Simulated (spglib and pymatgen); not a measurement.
# ErZnGa: one structure

Space group P6₃/mmc (No. 194); a = 4.4071 Å, b = 4.4071 Å, c = 7.0780 Å, α = 90.00°, β = 90.00°, γ = 120.00°

| atom | site | symmetry | x | y | z |
|---|---|---|---|---|---|
| Er | 2a | -3m. | 0.0000 | 0.0000 | 0.0000 |
| Zn | 2d | -6m2 | 0.6667 | 0.3333 | 0.2500 |
| Ga | 2c | -6m2 | 0.3333 | 0.6667 | 0.2500 |

List the spots of the zero-order Laue zone for the beam along [210].

one of each Friedel pair, out to 0.91 1/Å (kinematic intensities, thin crystal, no double diffraction; above 0.5 % of the strongest):

```
hkl      g (1/Å)  d (Å)  I (%)
-------  -------  -----  -----
1 -2 0     0.454  2.204    100
004        0.565  1.770     70
1 -2 4     0.725  1.380     44
1 -2 -4    0.725  1.380     44
2 -4 0     0.908  1.102     28
```

The structure is the DFT-relaxed one (GGA, GGA+U or r2SCAN) of Materials Project entry mp-1018690. (spglib and pymatgen; tolerance 0.01 Å.)
